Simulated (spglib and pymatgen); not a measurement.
Simulated powder pattern, Co Kα, λ = 1.79026 Å (kinematic, ideal powder, no thermal factors, no anomalous dispersion; the 14 strongest lines at most, above 1 %, up to 2θ = 90°):

```
2θ (°)  I/Imax (%)
------  ----------
26.58          7.0
26.72           13
38.02           24
38.04          100
38.28           25
46.99          9.6
47.21           11
54.73           15
55.06           26
68.58          9.6
68.71           15
68.76           10
69.06           21
81.37           15
```

Task: To which candidate does the pattern belong?
(A) La2CoRuO6, P2₁/c (No. 14), a = 5.4760 Å, b = 5.6478 Å, c = 9.4448 Å, α = γ = 90.00°, β = 124.99°
(B) BaLa(CoO3)2, P4/mmm (No. 123), a = b = 3.8856 Å, c = 7.9308 Å, α = β = γ = 90.00°
(C) LaNd(CoO3)2, Pmc2₁ (No. 26), a = 7.7890 Å, b = 5.4597 Å, c = 5.4960 Å, α = β = γ = 90.00°
(D) Nd2MnCoO6, P2₁/c (No. 14), a = 5.4519 Å, b = 5.6363 Å, c = 9.4856 Å, α = γ = 90.00°, β = 125.09°

Result: C, LaNd(CoO3)2, Pmc2₁ (No. 26), a = 7.7890 Å, b = 5.4597 Å, c = 5.4960 Å, α = β = γ = 90.00°

Other candidates: La2CoRuO6, DFT-relaxed, Materials Project mp-1211319; Nd2MnCoO6, DFT-relaxed, Materials Project mp-19336; BaLa(CoO3)2, DFT-relaxed, Materials Project mp-20477.

Structure: Materials Project mp-1222992, relaxed with DFT. By spglib and pymatgen, symprec 0.01 Å.
